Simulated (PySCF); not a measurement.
Gas-phase reaction: 2 SnH2 + Cl2 = 2 SnHCl + 2 H

Computed with PySCF (xtb for GFN2) and rigid-rotor harmonic-oscillator thermochemistry at 1 bar. † marks an energy on the PBE0/def2-TZVP geometry and frequencies; other levels use their own. MP2 and CCSD(T) freeze the core. Open shells (unrestricted): H (multiplicity 2); the rest are closed-shell singlets. GFN2 has no spin-polarisation term. B3LYP is the form with VWN-RPA correlation. Sn: scalar-relativistic def2 core potential, no spin-orbit coupling. SnH2, SnHCl: computed as isolated molecules; such fragments, hydroxides, amides, oligomers or adducts are transient or little studied in the gas. MP2 isn't extrapolated to the basis-set limit. CCSD(T) isn't extrapolated to the basis-set limit.

| level | ΔH°(298 K), kJ |
|---|---|
| B3LYP/def2-TZVP† | 8 |
| BLYP/def2-TZVP† | 8 |
| CCSD(T)/def2-TZVPP† | [?] |
| GFN2-xTB | 136 |
| MP2/def2-TZVPP† | [?] |
| PBE/def2-SVP | [?] |
| PBE/def2-TZVP† | -10 |
| LDA/def2-TZVP† | [?] |

Task: Fill in the missing entries.

Result: 
- CCSD(T)/def2-TZVPP†, ΔH°(298 K), kJ: 6
- MP2/def2-TZVPP†, ΔH°(298 K), kJ: -44
- PBE/def2-SVP, ΔH°(298 K), kJ: -23
- LDA/def2-TZVP†, ΔH°(298 K), kJ: 31
